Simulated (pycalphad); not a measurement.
# Effect of Nb content in Ti-Nb

Source of the numbers: pycalphad with the COST 507 light-alloy database (1999); pressure 1 atm. The database dates from 1999; later assessments differ in places, in temperatures and in the compounds included. Amounts are mole fractions of atoms. Diffusion is slow at the low end, where real alloys seldom reach equilibrium.

| alloy | liquidus (°C) | first solid | solidus (°C) | phases at 227 °C |
|---|---|---|---|---|
| Ti-3.85Nb (at.%) | 1676 | bcc | 1675 | hcp 0.96, bcc 0.04 |
| Ti-7.7Nb (at.%) | 1692 | bcc | 1686 | hcp 0.92, bcc 0.08 |
| Ti-15.4Nb (at.%) | 1746 | bcc | 1716 | hcp 0.85, bcc 0.15 |
| Ti-23.1Nb (at.%) | 1814 | bcc | 1754 | hcp 0.77, bcc 0.23 |
| Ti-46.2Nb (at.%) | 2016 | bcc | 1904 | hcp 0.53, bcc 0.47 |
